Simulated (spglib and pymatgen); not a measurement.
Simulated powder pattern, Cu Kα1, λ = 1.54056 Å (kinematic, ideal powder, no thermal factors, no anomalous dispersion; the 14 strongest lines at most, above 1 %, up to 2θ = 90°):

```json
[
 {"2θ (°)": "20.39", "I/Imax (%)": "19"},
 {"2θ (°)": "21.18", "I/Imax (%)": "58"},
 {"2θ (°)": "24.32", "I/Imax (%)": "42"},
 {"2θ (°)": "24.99", "I/Imax (%)": "100"},
 {"2θ (°)": "33.58", "I/Imax (%)": "67"},
 {"2θ (°)": "34.09", "I/Imax (%)": "55"},
 {"2θ (°)": "36.18", "I/Imax (%)": "58"},
 {"2θ (°)": "37.58", "I/Imax (%)": "19"},
 {"2θ (°)": "45.34", "I/Imax (%)": "21"},
 {"2θ (°)": "49.83", "I/Imax (%)": "16"},
 {"2θ (°)": "51.28", "I/Imax (%)": "37"},
 {"2θ (°)": "54.34", "I/Imax (%)": "15"},
 {"2θ (°)": "63.11", "I/Imax (%)": "22"},
 {"2θ (°)": "65.60", "I/Imax (%)": "15"}
]
```

Task: Pick the candidate that matches the pattern.
A) Na2SO4, Pnma (No. 62), a = 9.4383 Å, b = 6.9326 Å, c = 5.1959 Å, α = β = γ = 90.00°
B) SnSO4, Pnma (No. 62), a = 8.8757 Å, b = 5.3579 Å, c = 7.1782 Å, α = β = γ = 90.00°
C) ZnSO4, Pnma (No. 62), a = 8.6020 Å, b = 6.6679 Å, c = 4.7528 Å, α = β = γ = 90.00°
D) FeSO4, Pnma (No. 62), a = 8.7036 Å, b = 6.7473 Å, c = 4.7824 Å, α = β = γ = 90.00°

Result: D, FeSO4, Pnma (No. 62), a = 8.7036 Å, b = 6.7473 Å, c = 4.7824 Å, α = β = γ = 90.00°

Other candidates: Na2SO4, DFT-relaxed, Materials Project mp-505274; ZnSO4, DFT-relaxed, Materials Project mp-5126; SnSO4, DFT-relaxed, Materials Project mp-542967.

Structure: Materials Project mp-19254, relaxed with DFT. By spglib and pymatgen, symprec 0.01 Å.
